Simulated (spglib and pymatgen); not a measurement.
```
CELL_PARAMETERS angstrom
      6.81488     0.00000     0.00000
      0.00000     6.81488     0.00000
      0.00000     0.00000     7.07717
ATOMIC_POSITIONS crystal
  In 0.50000 0.00000 0.00000
  In 0.50000 0.00000 0.50000
  In 0.00000 0.50000 0.50000
  In 0.00000 0.50000 0.00000
  In 0.65397 0.65397 0.25745
  In 0.34603 0.34603 0.74255
  In 0.84603 0.15397 0.75745
  In 0.15397 0.84603 0.24255
  In 0.34603 0.34603 0.25745
  In 0.65397 0.65397 0.74255
  In 0.15397 0.84603 0.75745
  In 0.84603 0.15397 0.24255
  Co 0.84745 0.84745 0.00000
  Co 0.15255 0.15255 0.00000
  Co 0.65255 0.34745 0.50000
  Co 0.34745 0.65255 0.50000
```

Problem. Compute the reciprocal basis b1, b2, b3 (a_i·b_j = 2π δ_ij).

Solution. rows in 1/Å:
```
0.9220  0.0000  0.0000
0.0000  0.9220  0.0000
0.0000  0.0000  0.8878
```

Zone volume 0.7547 Å⁻³.

Problem. How many irreducible k-points remain of a Γ-centred 4×4×4 mesh, with time reversal?

Solution. 18 of 64.

Coordinates from mp-22236 of the Materials Project (computed, not measured). Analysis: spglib and pymatgen, 0.01 Å.
